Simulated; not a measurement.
Diatomic NaH-, multiplicity 2 (lowest of 2S+1 = 2, 4 at CCSD(T)/def2-TZVPP on PBE0 minima; our sources give no spin for the ground state, which may be another).

Constants: fifth-degree fit in 1/R to seven points, most abundant isotopes. In def2 and cc sets the state is the lowest found near the PBE0 minimum, followed along R.

Correlated levels freeze the inner cores; with def2 sets outer-core shells near the valence are correlated too.

Programs: an electronic-structure code. Values without a source in brackets are computed.

Energies at CCSD(T)/def2-QZVPP:

```tsv
R (Å)	E (hartree)
1.887322	-162.63767317
1.938057	-162.63830573
1.984733	-162.63853577
2.037497	-162.63845835
2.090260	-162.63808849
2.151142	-162.63737360
2.222170	-162.63624406
```

Question: With a reduced mass of 0.9655 u, find the minimum, the force constant and the constants.

Answer: A fifth-degree polynomial in 1/R puts the minimum at r_e = 1.9984 Å with force constant 53.5 N/m. Then ω_e = (1/2πc)√(k/μ) = 969 cm⁻¹ and B_e = h/(8π²cμr_e²) = 4.372 cm⁻¹; the cubic and quartic terms give α_e = 0.19 and ω_e x_e = 33 cm⁻¹.
